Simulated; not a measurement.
**Sensitivity of a calculation on Bi4Te3 (R-3m, 7 atoms in the cell) to its settings**

```
Bi4Te3
1.0
    2.23551     1.29067    14.50555
   -2.23551     1.29067    14.50555
    0.00000    -2.58134    14.50555
Bi Te
4 3
Direct
  0.28692   0.28692   0.28692
  0.71308   0.71308   0.71308
  0.14779   0.14779   0.14779
  0.85221   0.85221   0.85221
  0.00000   0.00000   0.00000
  0.58136   0.58136   0.58136
  0.41864   0.41864   0.41864
```

Base run A: the program with LDA (PW92), default PAW files made with PBE, self-consistent single point.

Its settings: basis.ecutwfc = 420 eV; kpoints.mp_grid.grid = 6 6 6; hamiltonian.xc = lda; hamiltonian.pseudopotentials = {kind: paw} (the program's default PAW files); scf.occupations.method = cold; scf.occupations.width = 0.136 eV.

The starting cell comes from a database of computed structures (which also holds hypothetical and non-ambient phases and stackings), without a prior relaxation at this level. The program's pressure includes its estimate of the finite-basis (Pulay) stress. A gap is left out here, as mesh or smearing make it unsure.

ΔF is the free energy per atom less that of run A. A dash stands where there is no value to compare (another energy zero or no entropy term, no result, no spin, no clean gap, or a mesh too coarse for one). Total energies depend on the potentials, the functional and any Hubbard or dispersion term, so they are compared only between runs that share all of them.

```tsv
run	change	ΔF (meV/atom)	pressure (GPa)	largest force (eV/Å)	k-points	rough core time (s)
A	base	0.00	-2.73	0.041	32	20
B	kpoints.mp_grid.grid: 6 6 6 → 14 14 14	2.5	-2.72	0.047	288	200
C	hamiltonian.xc: lda → pbesol; magnetization.noncollinear: default → true; magnetization.spin_orbit: default → true [PBEsol with spin-orbit coupling]	–	-0.95	0.302	32	200
D	hamiltonian.xc: lda → pbesol [PBEsol]	–	-1.62	0.079	32	20
E	scf.self_checks: default → high	0.00	-2.73	0.041	32	20
```

Run B against A: The free energy rises by 2.5 meV/atom, the pressure hardly changes (-2.73 to -2.72 GPa) and the largest force goes from 0.041 to 0.047 eV/Å.

Run D against A: The pressure goes from -2.73 to -1.62 GPa and the largest force goes from 0.041 to 0.079 eV/Å.

Run C against A: The pressure goes from -2.73 to -0.95 GPa and the largest force goes from 0.041 to 0.302 eV/Å.

Keys are those of the program.
